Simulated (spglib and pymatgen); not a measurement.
Space group P-1 (No. 2); a = 6.628 Å, b = 7.136 Å, c = 10.885 Å, α = 70.97°, β = 87.81°, γ = 64.05°

| atom | site | symmetry | x | y | z |
|---|---|---|---|---|---|
| Re | 1a | -1 | 0.0000 | 0.0000 | 0.0000 |
| Te | 2i | 1 | 0.7429 | 0.5029 | 0.2430 |
| Cl | 2i | 1 | 0.0246 | 0.2744 | 0.4210 |
| Cl | 2i | 1 | 0.5692 | 0.2696 | 0.2994 |
| Cl | 2i | 1 | 0.3949 | 0.7845 | 0.0129 |
| Cl | 2i | 1 | 0.0035 | 0.2360 | 0.7898 |
| Cl | 2i | 1 | 0.0689 | 0.2202 | 0.0983 |
| Cl | 2i | 1 | 0.4839 | 0.2675 | 0.6460 |

Task: Expand the sites to the full conventional cell.

Result: 15 atoms, in fractional coordinates:

```tsv
atom	x	y	z
Re	0.0000	0.0000	0.0000
Te	0.2571	0.4971	0.7570
Te	0.7429	0.5029	0.2430
Cl	0.0246	0.2744	0.4210
Cl	0.9754	0.7256	0.5790
Cl	0.4308	0.7304	0.7006
Cl	0.5692	0.2696	0.2994
Cl	0.3949	0.7845	0.0129
Cl	0.6051	0.2155	0.9871
Cl	0.0035	0.2360	0.7898
Cl	0.9965	0.7640	0.2102
Cl	0.0689	0.2202	0.0983
Cl	0.9311	0.7798	0.9017
Cl	0.4839	0.2675	0.6460
Cl	0.5161	0.7325	0.3540
```

Structure: Materials Project mp-28633, relaxed with DFT. Worked out with spglib and pymatgen to 0.01 Å.
